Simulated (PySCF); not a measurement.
Gas-phase reaction: 2 SiHCl + 6 H → Si2H6 + 2 HCl

Energies from PySCF, thermal terms from the rigid-rotor harmonic-oscillator model, ideal gas at 1 bar. † marks an energy on the PBE0/def2-TZVP geometry and frequencies. Open shells (unrestricted): H (multiplicity 2); the rest are closed-shell singlets. B3LYP is the form with VWN-RPA correlation. SiHCl: computed as isolated molecules; such fragments, hydroxides, amides, oligomers or adducts are transient or little studied in the gas.

M06-2X/def2-TZVP† gives ΔH°(298 K) = -1487 kJ.

Task: What do PBE/def2-TZVP†, ωB97X-V/def2-TZVP†, B3LYP/def2-TZVP† give?

Result: PBE/def2-TZVP†: -1471 kJ; ωB97X-V/def2-TZVP†: -1541 kJ; B3LYP/def2-TZVP†: -1525 kJ. For scale, ΔH°(298 K) is -1487 kJ at this level, -1504 kJ at ωB97M-V/def2-TZVP†, and runs from -1636 to -1190 kJ over the 19 levels computed.
